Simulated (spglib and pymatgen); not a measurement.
Space group Pca2₁ (No. 29); a = 15.254 Å, b = 7.239 Å, c = 5.669 Å, α = β = γ = 90.00°

| atom | site | symmetry | x | y | z |
|---|---|---|---|---|---|
| Ag | 4a | 1 | 0.2954 | 0.6003 | 0.0067 |
| Ag | 4a | 1 | 0.2082 | 0.1252 | 0.4973 |
| I | 4a | 1 | 0.5879 | 0.1357 | 0.0950 |
| I | 4a | 1 | 0.0868 | 0.3598 | 0.0232 |
| O | 4a | 1 | 0.1943 | 0.3677 | 0.1703 |
| O | 4a | 1 | 0.7068 | 0.1404 | 0.1193 |
| O | 4a | 1 | 0.0706 | 0.0548 | 0.3004 |
| O | 4a | 1 | 0.3870 | 0.1682 | 0.3256 |
| O | 4a | 1 | 0.3959 | 0.5528 | 0.3220 |
| O | 4a | 1 | 0.0683 | 0.6746 | 0.3038 |

### Question
Generate every atomic position in the conventional cell.

### Answer
40 atoms, in fractional coordinates:

```
atom       x       y       z
----  ------  ------  ------
Ag    0.2046  0.6003  0.5067
Ag    0.2954  0.6003  0.0067
Ag    0.7046  0.3997  0.5067
Ag    0.7954  0.3997  0.0067
Ag    0.2082  0.1252  0.4973
Ag    0.2918  0.1252  0.9973
Ag    0.7082  0.8748  0.4973
Ag    0.7918  0.8748  0.9973
I     0.0879  0.8643  0.0950
I     0.4121  0.8643  0.5950
I     0.5879  0.1357  0.0950
I     0.9121  0.1357  0.5950
I     0.0868  0.3598  0.0232
I     0.4132  0.3598  0.5232
I     0.5868  0.6402  0.0232
I     0.9132  0.6402  0.5232
O     0.1943  0.3677  0.1703
O     0.3057  0.3677  0.6703
O     0.6943  0.6323  0.1703
O     0.8057  0.6323  0.6703
O     0.2068  0.8596  0.1193
O     0.2932  0.8596  0.6193
O     0.7068  0.1404  0.1193
O     0.7932  0.1404  0.6193
O     0.0706  0.0548  0.3004
O     0.4294  0.0548  0.8004
O     0.5706  0.9452  0.3004
O     0.9294  0.9452  0.8004
O     0.1130  0.1682  0.8256
O     0.3870  0.1682  0.3256
O     0.6130  0.8318  0.8256
O     0.8870  0.8318  0.3256
O     0.1041  0.5528  0.8220
O     0.3959  0.5528  0.3220
O     0.6041  0.4472  0.8220
O     0.8959  0.4472  0.3220
O     0.0683  0.6746  0.3038
O     0.4317  0.6746  0.8038
O     0.5683  0.3254  0.3038
O     0.9317  0.3254  0.8038
```

Coordinates from mp-27384 of the Materials Project (computed, not measured). Analysis: spglib and pymatgen, 0.01 Å.
